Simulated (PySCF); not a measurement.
## Exercise with solution: oscillator strength and radiative lifetime

B(H)(NCO)(OH) (CH2BNO2), SMILES O=C=NBO.

Coordinates come from a B3LYP-D3(BJ)/def2-SVP optimisation. The values are those of a single conformer.

TDDFT-CAM-B3LYP/def2-SVPD run with PySCF puts the first singlet state with f over 0.02 at 7.04 eV (vertical), with the transition dipole (-0.102, 0.468, 0.000) in atomic units.

Q: Find the oscillator strength, the wavelength and the radiative lifetime that this transition would have in vacuum if emission retraced absorption.

A: 
|μ|² = 0.2294 au, so |μ| = 1.22 D. ΔE = 7.04/27.211 = 0.2587 hartree. f = (2/3) ΔE |μ|² = 0.040 (the program prints 0.040).
λ = 1239.84/7.04 = 176 nm; ν = 56781 cm⁻¹.
Einstein's coefficient A = 0.6670 ν² f s⁻¹ (ν in cm⁻¹) = 8.5e7 s⁻¹, so τ = 1/A = 12 ns. This state is S2; the lower singlet has f = 0.003. The figure is the radiative limit of this one transition; relaxation, internal conversion, crossing to triplets and a medium change what is measured.
